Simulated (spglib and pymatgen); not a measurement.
Space group I4₁/a, origin choice 1 (No. 88); a = 5.2606 Å, b = 5.2606 Å, c = 10.9976 Å, α = 90.00°, β = 90.00°, γ = 90.00°

| atom | site | symmetry | x | y | z |
|---|---|---|---|---|---|
| Ca | 4a | -4.. | 0.0000 | 0.0000 | 0.0000 |
| Zn | 4b | -4.. | 0.0000 | 0.0000 | 0.5000 |
| F | 16f | 1 | 0.2407 | 0.3206 | 0.0896 |

All Zn atoms are moved by 0.15 Å along [100], the rest is kept.

Which space group has the crystal after this change?

Monoclinic, point group m (order 2, from 8), Pearson symbol mS24. Sites in one of the equivalent settings:

Space group Cc (No. 9); a = 7.4396 Å, b = 10.9976 Å, c = 5.2606 Å, α = γ = 90.00°, β = 135.00°

```tsv
atom	site	symmetry	x	y	z
Ca	4a	1	0.1250	0.1250	0.5000
Zn	4a	1	0.1250	0.3750	0.0285
F	4a	1	0.4456	0.2146	0.5799
F	4a	1	0.3657	0.0354	0.0613
F	4a	1	0.3044	0.7146	0.4201
F	4a	1	0.3843	0.4646	0.4387
```

The structure is the DFT-relaxed one (GGA, GGA+U or r2SCAN) of Materials Project entry mp-5104. Worked out with spglib and pymatgen to 0.01 Å.
